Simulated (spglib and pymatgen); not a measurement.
Space group I4/mmm (No. 139); a = 4.2945 Å, b = 4.2945 Å, c = 10.1541 Å, α = 90.00°, β = 90.00°, γ = 90.00°

```csv
atom,site,symmetry,x,y,z
Sm,2a,4/mmm,0.0000,0.0000,0.0000
Si,4e,4mm,0.0000,0.0000,0.3862
Au,4d,-4m2,0.0000,0.5000,0.2500
```

All Sm atoms are moved by 0.15 Å along [111], the rest is kept.

### Question
Give the symmetry of the changed crystal and its independent sites.

### Answer
Monoclinic, point group m (order 2, from 16), Pearson symbol mS10. Sites in one of the equivalent settings:

Space group Cm (No. 8); a = b = 6.073 Å, c = 5.916 Å, α = γ = 90.00°, β = 120.88°

| atom | site | symmetry | x | y | z |
|---|---|---|---|---|---|
| Sm | 2a | m | 0.0000 | 0.0000 | 0.9746 |
| Si | 2a | m | 0.3862 | 0.0000 | 0.7723 |
| Si | 2a | m | 0.1138 | 0.5000 | 0.2277 |
| Au | 4b | 1 | 0.5000 | 0.2500 | 0.5000 |

Coordinates from mp-13466 of the Materials Project (computed, not measured). Analysis: spglib and pymatgen, 0.01 Å.
